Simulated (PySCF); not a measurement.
Gas-phase reaction: 2 Sn(OH)₂ ⇌ Sn₂O₂ + 2 H₂O

Method: PySCF energies (xtb for GFN2) plus ideal-gas RRHO corrections (1 bar). † marks an energy on the PBE0/def2-TZVP geometry and frequencies; other levels use their own. MP2 and CCSD(T) freeze the core. All species are closed-shell singlets. Sn: scalar-relativistic def2 core potential, no spin-orbit coupling. Sn(OH)₂, Sn₂O₂: computed as isolated molecules; such fragments, hydroxides, amides, oligomers or adducts are transient or little studied in the gas. MP2 isn't extrapolated to the basis-set limit; its ΔH°(298 K) is 20.9 kJ in def2-SVP and 22.2 kJ in def2-TZVPP. CCSD(T) isn't extrapolated to the basis-set limit; its ΔH°(298 K) is 27.0 kJ in def2-SVP and 33.9 kJ in def2-TZVPP. The harmonic model lacks anharmonicity and excited electronic states, which grow with temperature; levels with a mode under 35 cm⁻¹ are left out. Internal rotation in Sn(OH)₂ is treated as a harmonic vibration of one conformer, which makes the entropy rough. Warning, large T1 diagnostic: Sn₂O₂ (CCSD(T)/def2-TZVPP†).

```json
[
 {"level": "BLYP/def2-TZVP†", "ΔE electronic, kJ": "62", "ΔH°(298 K), kJ": "61", "ΔS°(298 K), J/K": "101", "ΔG°(1600 K), kJ": "-78"},
 {"level": "CCSD(T)/def2-SVP†", "ΔE electronic, kJ": "27", "ΔH°(298 K), kJ": "27", "ΔS°(298 K), J/K": "101", "ΔG°(1600 K), kJ": "-112"},
 {"level": "CCSD(T)/def2-TZVPP†", "ΔE electronic, kJ": "34", "ΔH°(298 K), kJ": "34", "ΔS°(298 K), J/K": "101", "ΔG°(1600 K), kJ": "-106"},
 {"level": "GFN2-xTB", "ΔE electronic, kJ": "198", "ΔH°(298 K), kJ": "200", "ΔS°(298 K), J/K": "92", "ΔG°(1600 K), kJ": "80"},
 {"level": "MP2/def2-SVP†", "ΔE electronic, kJ": "21", "ΔH°(298 K), kJ": "21", "ΔS°(298 K), J/K": "101", "ΔG°(1600 K), kJ": "-119"},
 {"level": "MP2/def2-TZVPP†", "ΔE electronic, kJ": "22", "ΔH°(298 K), kJ": "22", "ΔS°(298 K), J/K": "101", "ΔG°(1600 K), kJ": "-117"},
 {"level": "PBE/def2-SVP", "ΔE electronic, kJ": "62", "ΔH°(298 K), kJ": "62", "ΔS°(298 K), J/K": "105", "ΔG°(1600 K), kJ": "-83"},
 {"level": "PBE0/def2-SVP†", "ΔE electronic, kJ": "54", "ΔH°(298 K), kJ": "54", "ΔS°(298 K), J/K": "101", "ΔG°(1600 K), kJ": "-85"},
 {"level": "r2SCAN/def2-TZVP†", "ΔE electronic, kJ": "56", "ΔH°(298 K), kJ": "56", "ΔS°(298 K), J/K": "101", "ΔG°(1600 K), kJ": "-84"},
 {"level": "ωB97M-V/def2-TZVP†", "ΔE electronic, kJ": "57", "ΔH°(298 K), kJ": "57", "ΔS°(298 K), J/K": "101", "ΔG°(1600 K), kJ": "-83"}
]
```
ΔH° is lowest at MP2/def2-SVP† and highest at GFN2-xTB. No reference value is set beside these.
